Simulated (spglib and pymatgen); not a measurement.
Space group P2₁/c (No. 14); a = 6.8478 Å, b = 9.4481 Å, c = 11.4721 Å, α = γ = 90.00°, β = 124.57°

| atom | site | symmetry | x | y | z |
|---|---|---|---|---|---|
| Rb | 4e | 1 | 0.4160 | 0.2060 | 0.2866 |
| Rb | 4e | 1 | 0.0547 | 0.1479 | 0.4238 |
| Rb | 4e | 1 | 0.8037 | 0.0260 | 0.0585 |
| Co | 4e | 1 | 0.6823 | 0.3604 | 0.1332 |
| O | 2d | -1 | 0.5000 | 0.0000 | 0.5000 |
| O | 4e | 1 | 0.2563 | 0.9087 | 0.1991 |
| O | 4e | 1 | 0.5000 | 0.2057 | 0.0709 |
| O | 4e | 1 | 0.0489 | 0.8352 | 0.3568 |

Problem. Expand the sites to the full conventional cell.

Solution. 30 atoms, in fractional coordinates:

```csv
atom,x,y,z
Rb,0.4160,0.2060,0.2866
Rb,0.4160,0.2940,0.7866
Rb,0.5840,0.7060,0.2134
Rb,0.5840,0.7940,0.7134
Rb,0.0547,0.1479,0.4238
Rb,0.0547,0.3521,0.9238
Rb,0.9453,0.6479,0.0762
Rb,0.9453,0.8521,0.5762
Rb,0.1963,0.5260,0.4415
Rb,0.1963,0.9740,0.9415
Rb,0.8037,0.0260,0.0585
Rb,0.8037,0.4740,0.5585
Co,0.3177,0.6396,0.8668
Co,0.3177,0.8604,0.3668
Co,0.6823,0.1396,0.6332
Co,0.6823,0.3604,0.1332
O,0.5000,0.0000,0.5000
O,0.5000,0.5000,0.0000
O,0.2563,0.5913,0.6991
O,0.2563,0.9087,0.1991
O,0.7437,0.0913,0.8009
O,0.7437,0.4087,0.3009
O,0.5000,0.2057,0.0709
O,0.5000,0.2943,0.5709
O,0.5000,0.7057,0.4291
O,0.5000,0.7943,0.9291
O,0.0489,0.6648,0.8568
O,0.0489,0.8352,0.3568
O,0.9511,0.1648,0.6432
O,0.9511,0.3352,0.1432
```

The structure is the DFT-relaxed one (GGA, GGA+U or r2SCAN) of Materials Project entry mp-772572. Worked out with spglib and pymatgen to 0.01 Å.
